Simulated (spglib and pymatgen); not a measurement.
LiRhF₆: one structure

This cell was written in a non-standard basis with a shifted origin.

```
LiRhF6
1.0
   -3.02849    -2.40310     6.10431
   -4.82469    -1.49171     1.63475
    2.58342    -2.07046    -4.14902
F Li Rh
6 1 1
Cartesian
 -2.44005  -2.13313   4.40617
 -1.12346  -2.51498   2.13159
 -4.68113  -3.03515   5.86682
 -0.35054  -2.65261  -1.81937
 -2.59165  -3.55466  -0.35866
 -3.90824  -3.17276   1.91591
 -2.12224  -3.42341  -2.28554
 -3.63648  -4.62496   0.76661
```

### Question
What is the symmetry of this crystal? Give space group, standard cell and sites.

### Answer
Trigonal, point group -3, Pearson symbol hR8; the primitive cell holds 8 atoms. Sites, in one of the equivalent choices of origin:

Space group R-3, hexagonal axes (No. 148); a = 4.9024 Å, b = 4.9024 Å, c = 13.4713 Å, α = 90.00°, β = 90.00°, γ = 120.00°

| atom | site | symmetry | x | y | z |
|---|---|---|---|---|---|
| Li | 3b | -3. | 0.0000 | 0.0000 | 0.5000 |
| Rh | 3a | -3. | 0.0000 | 0.0000 | 0.0000 |
| F | 18f | 1 | 0.0223 | 0.3213 | 0.0807 |

Structure: Materials Project mp-11171, relaxed with DFT. (spglib and pymatgen; tolerance 0.01 Å.)
